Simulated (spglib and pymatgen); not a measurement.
## Pr3CoGe2 structure problem

The cell below is in an arbitrary setting: basis, origin, orientation and order of atoms are not standard.

```cif
data_Co4Ge8Pr12
_chemical_formula_sum 'Co4 Ge8 Pr12'
_space_group_name_H-M_alt 'P 1'
_space_group_IT_number 1
_cell_length_a 17.29982
_cell_length_b 11.69460
_cell_length_c 12.45096
_cell_angle_alpha 20.074
_cell_angle_beta 56.623
_cell_angle_gamma 47.468
loop_
_space_group_symop_operation_xyz
  'x, y, z'
loop_
_atom_site_label
_atom_site_type_symbol
_atom_site_fract_x
_atom_site_fract_y
_atom_site_fract_z
_atom_site_occupancy
Co1 Co 0.57579 0.78570 0.40976 1
Co2 Co 0.80653 0.32422 0.14050 1
Co3 Co 0.07579 0.55090 0.90976 1
Co4 Co 0.30653 0.08942 0.64050 1
Ge1 Ge 0.13472 0.30620 0.46869 1
Ge2 Ge 0.96729 0.31693 0.30126 1
Ge3 Ge 0.41503 0.42145 0.24900 1
Ge4 Ge 0.46729 0.45367 0.80126 1
Ge5 Ge 0.24760 0.08044 0.08157 1
Ge6 Ge 0.74760 0.56892 0.58157 1
Ge7 Ge 0.91503 0.55819 0.74900 1
Ge8 Ge 0.63472 0.79468 0.96869 1
Pr1 Pr 0.49587 0.70851 0.32984 1
Pr2 Pr 0.06175 0.89038 0.39572 1
Pr3 Pr 0.99587 0.94777 0.82984 1
Pr4 Pr 0.82057 0.98474 0.65454 1
Pr5 Pr 0.72260 0.92430 0.05657 1
Pr6 Pr 0.65972 0.05006 0.49369 1
Pr7 Pr 0.32057 0.37274 0.15454 1
Pr8 Pr 0.15972 0.95082 0.99369 1
Pr9 Pr 0.38645 0.16661 0.72042 1
Pr10 Pr 0.56175 0.50238 0.89572 1
Pr11 Pr 0.22260 0.82506 0.55657 1
Pr12 Pr 0.88645 0.92735 0.22042 1
```

**Question.** Reduce this cell to its standard setting and name the space group.

**Answer.** Orthorhombic, point group mmm, Pearson symbol oP24; the primitive cell holds 24 atoms. Sites, in one of the equivalent choices of origin:

Space group Pnma (No. 62); a = 12.011 Å, b = 4.273 Å, c = 11.695 Å, α = β = γ = 90.00°

| atom | site | symmetry | x | y | z |
|---|---|---|---|---|---|
| Pr | 4c | .m. | 0.3794 | 0.2500 | 0.4440 |
| Pr | 4c | .m. | 0.0547 | 0.2500 | 0.3696 |
| Pr | 4c | .m. | 0.2186 | 0.2500 | 0.7004 |
| Co | 4c | .m. | 0.1346 | 0.2500 | 0.1326 |
| Ge | 4c | .m. | 0.0261 | 0.7500 | 0.1816 |
| Ge | 4c | .m. | 0.3064 | 0.2500 | 0.0058 |

Structure: Materials Project mp-1191367, relaxed with DFT. (spglib and pymatgen; tolerance 0.01 Å.)
